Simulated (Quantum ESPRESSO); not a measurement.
## MnZn: magnetism against uniaxial strain

Aim: follow moments and order energies of MnZn with uniaxial strain.

Method: PBE; plane waves with GBRV 1.5 PBE potentials, no spin-orbit coupling, in Quantum ESPRESSO 7.5.

This is a report of a sequence of runs, with most program output left out.

**1. The structure**

The structure is cubic, space group Pm-3m (No. 221). Conventional cell: a = 3.070 Å, b = 3.070 Å, c = 3.070 Å, α = 90.00°, β = 90.00°, γ = 90.00°. Mn has 8 Zn at 2.66 Å nearest. Zn has 8 Mn at 2.66 Å nearest. Farther neighbours are not listed.

The cell comes from the Crystallography Open Database.

**2. Factor along z 0.94, ferro +**

Lengths along Cartesian z scale by the factor. Atoms keep their fractional places. Seeded atoms are those given a starting moment.

Contents of pw.in:

```
&CONTROL
  calculation = 'scf'
  prefix = 'pwscf'
  outdir = './tmp'
  pseudo_dir = './pseudo'
  disk_io = 'nowf'
  tprnfor = .true.
  tstress = .true.
/
&SYSTEM
  ibrav = 0
  nat = 2
  ntyp = 2
  ecutwfc = 40
  ecutrho = 280
  nbnd = 26
  occupations = 'smearing'
  smearing = 'fd'
  degauss = 0.00734986
  nspin = 2
  starting_magnetization(1) = 0.2333
  starting_magnetization(2) = 0
/
&ELECTRONS
  conv_thr = 4d-09
  electron_maxstep = 150
  mixing_beta = 0.3
/
ATOMIC_SPECIES
Mn     54.9380 mn_pbe_v1.5.uspp.F.UPF
Zn     65.3800 zn_pbe_v1.uspp.F.UPF
CELL_PARAMETERS bohr
   5.8014592026    0.0000000000    0.0000000000
   0.0000000000    5.8014592026    0.0000000000
   0.0000000000    0.0000000000    5.4533716504
ATOMIC_POSITIONS crystal
Mn      0.0000000000    0.0000000000    0.0000000000
Zn      0.5000000000    0.5000000000    0.5000000000
K_POINTS automatic
10 10 10 0 0 0
```

On the command line:

```sh
> OMP_NUM_THREADS=1 mpirun -n 2 pw.x -nk 2 -in pw.in > pw.out
```

Run time: 49 s. Hardware: 2 MPI ranks of Arm Neoverse V1, shared host; peak memory 0.23 GiB.

Spin moment in the atom's sphere by atom:

| atom | spin moment in the atom's sphere (μB) |
| --- | --- |
| Mn1 | 3.03 |
| Zn2 | -0.06 |

This step gave:

* smearing term TS: 0.03785 eV
* pressure: -0.1161 GPa
* magnetization: 3.022 μB
* absolute magnetization: 3.329 μB
* final state: ferromagnetic

**3. Factor along z 0.94, antiferro q=(0,1/2,1/2) +-**

The wavevector q is in fractions of the reciprocal vectors of the crystal's primitive cell, as the cells of these inputs are built from it; moments change sign between cells as cos(2π q·R).

Contents of pw.in:

```
&CONTROL
  calculation = 'scf'
  prefix = 'pwscf'
  outdir = './tmp'
  pseudo_dir = './pseudo'
  disk_io = 'nowf'
  tprnfor = .true.
  tstress = .true.
/
&SYSTEM
  ibrav = 0
  nat = 4
  ntyp = 3
  ecutwfc = 40
  ecutrho = 280
  nbnd = 45
  occupations = 'smearing'
  smearing = 'fd'
  degauss = 0.00734986
  nspin = 2
  starting_magnetization(1) = 0.2333
  starting_magnetization(2) = -0.2333
  starting_magnetization(3) = 0
/
&ELECTRONS
  conv_thr = 8d-09
  electron_maxstep = 150
  mixing_beta = 0.3
/
ATOMIC_SPECIES
Mn1    54.9380 mn_pbe_v1.5.uspp.F.UPF
Mn2    54.9380 mn_pbe_v1.5.uspp.F.UPF
Zn     65.3800 zn_pbe_v1.uspp.F.UPF
CELL_PARAMETERS bohr
   5.8014592026    0.0000000000    0.0000000000
   0.0000000000   11.6029184052    0.0000000000
   0.0000000000    5.8014592026    5.4533716504
ATOMIC_POSITIONS crystal
Mn1     0.0000000000    0.0000000000    0.0000000000
Mn2     0.0000000000    0.5000000000    0.0000000000
Zn      0.5000000000    0.0000000000    0.5000000000
Zn      0.5000000000    0.5000000000    0.5000000000
K_POINTS automatic
10 5 10 0 0 0
```

The job ended after 4.9 min (2 MPI ranks; peak memory 0.46 GiB).

Spin moment in the atom's sphere by atom:

| atom | spin moment in the atom's sphere (μB) |
| --- | --- |
| Mn1 | 3.15 |
| Mn2 | -3.15 |
| Zn3 | 0.00 |
| Zn4 | 0.00 |

Read from the output:

| Quantity | Value |
| --- | --- |
| smearing term TS | 0.1278 eV |
| pressure | 2.701 GPa |
| magnetization | 0 μB |
| absolute magnetization | 6.798 μB |
| final state | antiferromagnetic |

**4. Factor along z 0.94, no spin polarisation**

Contents of pw.in:

```
&CONTROL
  calculation = 'scf'
  prefix = 'pwscf'
  outdir = './tmp'
  pseudo_dir = './pseudo'
  disk_io = 'nowf'
  tprnfor = .true.
  tstress = .true.
/
&SYSTEM
  ibrav = 0
  nat = 2
  ntyp = 2
  ecutwfc = 40
  ecutrho = 280
  nbnd = 25
  occupations = 'smearing'
  smearing = 'fd'
  degauss = 0.00734986
/
&ELECTRONS
  conv_thr = 4d-09
  electron_maxstep = 150
  mixing_beta = 0.3
/
ATOMIC_SPECIES
Mn     54.9380 mn_pbe_v1.5.uspp.F.UPF
Zn     65.3800 zn_pbe_v1.uspp.F.UPF
CELL_PARAMETERS bohr
   5.8014592026    0.0000000000    0.0000000000
   0.0000000000    5.8014592026    0.0000000000
   0.0000000000    0.0000000000    5.4533716504
ATOMIC_POSITIONS crystal
Mn      0.0000000000    0.0000000000    0.0000000000
Zn      0.5000000000    0.5000000000    0.5000000000
K_POINTS automatic
10 10 10 0 0 0
```

Wall time 20 s (2 MPI ranks); peak memory 0.18 GiB.

Numbers from this step:

- smearing term TS: 0.1544 eV
- pressure: -12.72 GPa
- final state: non-magnetic (no spin polarisation)

**5. Factor along z 1.06, ferro +**

pw.in: that of step 4 with these lines changed.

```diff
@@ -15,3 +15,3 @@
   ecutrho = 280
-  nbnd = 25
+  nbnd = 26
   occupations = 'smearing'
@@ -19,2 +19,5 @@
   degauss = 0.00734986
+  nspin = 2
+  starting_magnetization(1) = 0.2333
+  starting_magnetization(2) = 0
 /
@@ -31,3 +34,3 @@
    0.0000000000    5.8014592026    0.0000000000
-   0.0000000000    0.0000000000    5.4533716504
+   0.0000000000    0.0000000000    6.1495467548
 ATOMIC_POSITIONS crystal
```

Run time: 57 s. Hardware: 2 MPI ranks; peak memory 0.25 GiB; 1.9 min of CPU time.

Numbers from this step:

```yaml
smearing_term_ts: 0.05390 eV
pressure: -7.357 GPa
magnetization: 3.487 μB
absolute_magnetization: 3.833 μB
final_state: ferromagnetic
largest_moment: 3.504 μB
```

**6. An input with a fault**

As a test, an input with a fault in it is run.

pw.in: that of step 5 with these lines changed.

```diff
@@ -20,2 +20,3 @@
   nspin = 2
+  noncolin = .true.
   starting_magnetization(1) = 0.2333
@@ -25,3 +26,3 @@
   conv_thr = 4d-09
-  electron_maxstep = 150
+  electron_maxstep = 50
   mixing_beta = 0.3
@@ -31,6 +32,6 @@
 Zn     65.3800 zn_pbe_v1.uspp.F.UPF
-CELL_PARAMETERS bohr
-   5.8014592026    0.0000000000    0.0000000000
-   0.0000000000    5.8014592026    0.0000000000
-   0.0000000000    0.0000000000    6.1495467548
+CELL_PARAMETERS angstrom
+   3.0700000000    0.0000000000    0.0000000000
+   0.0000000000    3.0700000000    0.0000000000
+   0.0000000000    0.0000000000    3.0700000000
 ATOMIC_POSITIONS crystal
```

It took 0.74 s on 2 MPI ranks; peak memory 0.05 GiB.

The run ended with an error.

The program's message: “iosys (1): noncolin .and. nspin==2 are conflicting flags”

The fault put into the input: nspin and noncolin together.

**7. The series**

The runs not shown differ from these in the moved quantity alone.

States, by row:

| c axis | ferro + | antiferro q=(0,1/2,1/2) +- | no spin polarisation |
| --- | --- | --- | --- |
| 0.94 | ferromagnetic | antiferromagnetic | non-magnetic |
| 0.97 | ferromagnetic | antiferromagnetic | non-magnetic |
| 1 | ferromagnetic | antiferromagnetic | non-magnetic |
| 1.03 | ferromagnetic | antiferromagnetic | non-magnetic |
| 1.06 | ferromagnetic | antiferromagnetic | non-magnetic |

Table of largest site moment by c axis:

| c axis (factor) | ferro + (μB) | antiferro q=(0,1/2,1/2) +- (μB) |
| --- | --- | --- |
| 0.9400 | 3.03 | 3.15 |
| 0.9700 | 3.13 | 3.27 |
| 1.0000 | 3.27 | 3.37 |
| 1.0300 | 3.40 | 3.46 |
| 1.0600 | 3.50 | 3.54 |

Table of energy less that of the parallel start by c axis; values in meV a seeded atom:

| c axis (factor) | antiferro q=(0,1/2,1/2) +- | no spin polarisation |
| --- | --- | --- |
| 0.9400 | 189 | 815 |
| 0.9700 | 173 | 890 |
| 1.0000 | 158 | 962 |
| 1.0300 | 147 | 1034 |
| 1.0600 | 137 | 1105 |

The energy over the lowest by c axis; values in meV an atom:

| c axis (factor) | ferro + | antiferro q=(0,1/2,1/2) +- | no spin polarisation |
| --- | --- | --- | --- |
| 0.9400 | 0 | 94.3 | 407 |
| 0.9700 | 3.81 | 90.1 | 449 |
| 1.0000 | 14.3 | 93.1 | 495 |
| 1.0300 | 28.5 | 102 | 546 |
| 1.0600 | 46.6 | 115 | 599 |

**8. Results**

| Item | Value |
| --- | --- |
| moment, parallel start | 3.03 to 3.50 μB |
| states met from these starts | antiferromagnetic and ferromagnetic |

**Reading.** The moment of the parallel start goes from 3.03 μB at 0.94 to 3.50 μB at 1.06. The net moment of the cell goes from 3.02 to 3.49 μB. The radius of the spheres follows the nearest distance, so part of the change of the site moments is the spheres'. The largest moment of the start antiferro q=(0,1/2,1/2) +- lies between 3.15 and 3.54 μB. The start antiferro q=(0,1/2,1/2) +- lies over the parallel one at every finished point, by 137 to 189 meV a seeded atom. Energies are free energies at an electronic temperature of 1160 K, which lowers moments and differences where the moments are itinerant.

[Logs and program files are shortened in this print: banners, set-up blocks, solver, clock and traceback lines can be left out without a mark of their own.]

[Logs are printed without paths, hosts, clocks, repeated set-up lines and the standing remarks that a program may print on its own settings, such as how far it seeks lower states.]

[Hosts, paths, dates, database ids (printed as entryN), source tags and the programs' standing remarks are cut or masked in the printed files.]

[Where a cell is said to come from a database of computed structures, the database is the Materials Project.]
